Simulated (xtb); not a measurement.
Harmonic IR lines of one isomer of C$_{3}$H$_{4}$O, unscaled. Computed with GFN2-xTB (xtb).

```csv
wavenumber (cm⁻¹),relative intensity
505,14
712,8.5
784,4.7
810,23
979,10
1007,27
1044,6.7
1096,16
1224,100
1403,16
1494,6.3
3050,33
3070,49
3198,16
3214,14
```

**Question.** Name which structure gives these lines.
A. `CC1=CO1`
B. `C#CCO`
C. `CC#CO`
D. `C1[C@@H]2O[C@H]12`

**Answer.** D, `C1[C@@H]2O[C@H]12`
